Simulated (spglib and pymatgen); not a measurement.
LiMg in P4/mmm

Space group P4/mmm (No. 123); a = 3.378 Å, b = 3.378 Å, c = 3.553 Å, α = 90.00°, β = 90.00°, γ = 90.00°

```csv
atom,site,symmetry,x,y,z
Li,1a,4/mmm,0.0000,0.0000,0.0000
Mg,1d,4/mmm,0.5000,0.5000,0.5000
```

**Question.** Describe the stacking of atomic layers parallel to (110) and the surface mesh of an ideal cut.

**Answer.** Surface mesh 3.553 Å × 4.777 Å, angle 90.0°, area 16.97 Å². The stacking repeats (up to a lateral shift) every 2.389 Å. Layers (atoms within 0.1 Å grouped), per mesh:

| layer | height (Å) | atoms | gap to next (Å) |
|---|---|---|---|
| 1 | 0.00 | Mg Li | 2.39 |

Structure: Materials Project mp-1094673, relaxed with DFT. Worked out with spglib and pymatgen to 0.01 Å.
